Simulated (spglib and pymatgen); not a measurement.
## Ho$_{2}$CoGe$_{6}$: a form to analyse

```
CELL_PARAMETERS angstrom
      4.06393     0.00000     0.00000
      0.00000     1.99553    10.74366
      0.00000    -1.99553    10.74366
ATOMIC_POSITIONS crystal
  Ho 0.50000 0.22220 0.22220
  Ho 0.50000 0.88650 0.88650
  Co 0.00000 0.44520 0.44520
  Ge 0.50000 0.49970 0.49970
  Ge 0.50000 0.61650 0.61650
  Ge 0.00000 0.00080 0.00080
  Ge 0.00000 0.11850 0.11850
  Ge 0.00000 0.33910 0.33910
  Ge 0.00000 0.76450 0.76450
```

Q: Give the reciprocal lattice vectors (with 2π) and the volume of the Brillouin zone.

A: rows in 1/Å:
```
 1.5461   0.0000   0.0000
 0.0000   1.5743   0.2924
 0.0000  -1.5743   0.2924
```

Zone volume 1.423 Å⁻³.

Q: Reduce the Γ-centred 6×6×6 Monkhorst–Pack mesh by symmetry and time reversal: how many points are left?

A: 52 of 216.

The structure is the DFT-relaxed one (GGA, GGA+U or r2SCAN) of Materials Project entry mp-1205809. Worked out with spglib and pymatgen to 0.01 Å.
